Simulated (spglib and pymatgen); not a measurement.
Here is the system:

```
HoCuAs2
1.0
    3.86267     0.00000     0.00000
    0.00000     3.86267     0.00000
    0.00000     0.00000     9.87350
Ho Cu As
2 2 4
Direct
  0.00000   0.50000   0.76357
  0.50000   0.00000   0.23643
  0.00000   0.00000   0.50000
  0.50000   0.50000   0.50000
  0.50000   0.50000   0.00000
  0.00000   0.00000   0.00000
  0.50000   0.00000   0.65953
  0.00000   0.50000   0.34047
```

Determine the space group and list the independent atoms.

Tetragonal, point group 4/mmm, Pearson symbol tP8; the primitive cell holds 8 atoms. Sites, in one of the equivalent choices of origin:

Space group P4/nmm, origin choice 1 (No. 129); a = 3.863 Å, b = 3.863 Å, c = 9.873 Å, α = 90.00°, β = 90.00°, γ = 90.00°

```tsv
atom	site	symmetry	x	y	z
Ho	2c	4mm	0.5000	0.0000	0.2364
Cu	2b	-4m2	0.5000	0.5000	0.5000
As	2a	-4m2	0.0000	0.0000	0.0000
As	2c	4mm	0.0000	0.5000	0.3405
```

Coordinates from mp-21364 of the Materials Project (computed, not measured). (spglib and pymatgen; tolerance 0.01 Å.)
